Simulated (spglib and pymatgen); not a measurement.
Hf(TlTe)$_{4}$: one structure

```cif
data_Hf9Te36Tl36
_chemical_formula_sum 'Hf9 Tl36 Te36'
_space_group_name_H-M_alt 'R-3 :H'
_space_group_IT_number 148
_space_group_name_Hall '-R 3'
_cell_length_a 14.86072
_cell_length_b 14.86072
_cell_length_c 14.34970
_cell_angle_alpha 90.000
_cell_angle_beta 90.000
_cell_angle_gamma 120.000
loop_
_atom_site_label
_atom_site_type_symbol
_atom_site_symmetry_multiplicity
_atom_site_Wyckoff_symbol
_atom_site_fract_x
_atom_site_fract_y
_atom_site_fract_z
_atom_site_occupancy
Hf1 Hf 6 c 0.00000 0.00000 0.24503 1
Hf2 Hf 3 b 0.00000 0.00000 0.50000 1
Tl1 Tl 18 f 0.25498 0.06305 0.07404 1
Tl2 Tl 18 f 0.05355 0.61107 0.07791 1
Te1 Te 18 f 0.14230 0.18587 0.15125 1
Te2 Te 18 f 0.17017 0.03356 0.37697 1
```

List the strongest reflections for neutron radiation (λ = 1.5401 Å).

Simulated powder pattern, neutron, λ = 1.5401 Å (kinematic, ideal powder, no thermal factors, coherent scattering alone; the 30 strongest lines at most, above 1 %, up to 2θ = 90°):

```tsv
2θ (°)	d (Å)	I/Imax (%)	hkl
22.05	4.026	26	(1 2 -3 2)+(3 -2 -1 2)
27.89	3.196	42	(4 -1 -3 2)+(3 1 -4 2)
30.41	2.936	14	(0 4 -4 2)
30.94	2.887	100	(3 -1 -2 4)+(2 1 -3 4)
31.83	2.808	70	(4 1 -5 0)+(1 4 -5 0)
32.76	2.730	25	(2 3 -5 2)+(5 -3 -2 2)
35.44	2.530	8.6	(1 3 -4 4)+(4 -3 -1 4)
39.06	2.303	23	(6 -2 -4 2)+(4 2 -6 2)
43.88	2.061	10	(5 2 -7 0)+(2 5 -7 0)
44.98	2.013	32	(2 4 -6 4)+(6 -4 -2 4)
45.03	2.011	9.8	(2 2 -4 6)+(4 -2 -2 6)
50.04	1.821	23	(5 -4 -1 6)+(4 1 -5 6)
51.24	1.781	30	(8 -3 -5 2)+(0 7 -7 2)
53.13	1.722	8.8	(7 -6 -1 4)+(1 6 -7 4)
53.71	1.705	10	(7 1 -8 0)+(1 7 -8 0)
54.46	1.683	23	(1 2 -3 8)+(3 -2 -1 8)
56.15	1.636	11	(7 0 -7 4)+(8 -5 -3 4)
58.75	1.570	8.4	(8 0 -8 2)
59.11	1.561	21	(7 -2 -5 6)+(5 2 -7 6)
64.47	1.444	14	(6 -2 -4 8)+(4 2 -6 8)
65.71	1.419	9.8	(3 7 -10 2)+(10 -7 -3 2)
68.04	1.376	13	(3 -1 -2 10)+(2 1 -3 10)
70.03	1.342	15	(9 -3 -6 6)+(6 3 -9 6)
71.01	1.326	15	(11 -6 -5 2)+(10 -1 -9 2)
73.71	1.284	18	(5 3 -8 8)+(0 7 -7 8)
77.08	1.236	8.2	(6 -4 -2 10)+(2 4 -6 10)
77.68	1.228	12	(11 -8 -3 4)+(3 8 -11 4)
88.60	1.103	12	(8 5 -13 3)+(13 -8 -5 3)
88.84	1.100	14	(4 1 -5 12)+(5 -4 -1 12)
88.89	1.100	9.3	(6 6 -12 6)+(12 -6 -6 6)
```

Structure: Materials Project mp-984696, relaxed with DFT. (spglib and pymatgen; tolerance 0.01 Å.)
